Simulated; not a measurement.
An input for the program (KMgF3 (Pm-3m)):

```yaml
crystal:
  lattice:
    - [3.9859, 0.0, 0.0]
    - [0.0, 3.9859, 0.0]
    - [0.0, 0.0, 3.9859]
  atoms:
    - { symbol: K, position: [0.5, 0.5, 0.5] }
    - { symbol: Mg, position: [0.0, 0.0, 0.0] }
    - { symbol: F, position: [0.5, 0.0, 0.0] }
    - { symbol: F, position: [0.0, 0.5, 0.0] }
    - { symbol: F, position: [0.0, 0.0, 0.5] }
kpoints:
  mp_grid: { grid: [6, 6, 6] }
hamiltonian:
  xc: pbe
  pseudopotentials: { kind: paw, paw: { folder: soft_1 } }
scf:
  occupations: { method: fixed }
gw:
  n_empty_bands: 102
  ecut_chi: 150
  qp_bands: [v1, c1]
  qp_kpoints: []
  bse:
    transition_bands: [v8, c5]
    qp_source: scissors
    spin: both
    broadening: 0.15
    e_max: 18
    de: 0.1
    n_excitons: 12
    scissors: 4.018
```

```sh
dft run input.yaml --threads 2 --pin off --max-ram 92160MiB --backend cuda --events-out ev --progress --plain --runs-dir out --devices 1 --max-vram 13GiB
```

Question: How long will it take on 1 × NVIDIA H100 80GB HBM3 (shared by 6 runs) with 2 threads of AMD EPYC 7R13 (Zen 3), shared host, and how much memory?

It took 22 s; on shared hardware allow 11 s to 45 s. Peak host memory was 1.6 GiB. The sizes that set the cost: 1237 plane waves a state, 20 irreducible k points, 122 bands summed, 251 plane waves in the screening, 8873 rows in the electron-hole matrix and 8 SCF cycles.

The kernel grows as the square of the matrix size, and full diagonalisation as its cube.

[Paths, hosts, dates, memory and timing lines, banners, echoed tables and standing remarks are left out of the program output.]

[Logs are printed without paths, hosts, clocks, repeated set-up lines and the standing remarks that a program may print on its own settings, such as how far it seeks lower states.]

[Runs of the session that timed out or met a known fault of the program may be left out.]

[Cells called generated may have been cut or substituted from an entry of the Crystallography Open Database or the Materials Project.]

[Hosts, paths, dates, database ids (printed as entryN), source tags and the programs' standing remarks are cut or masked in the printed files.]
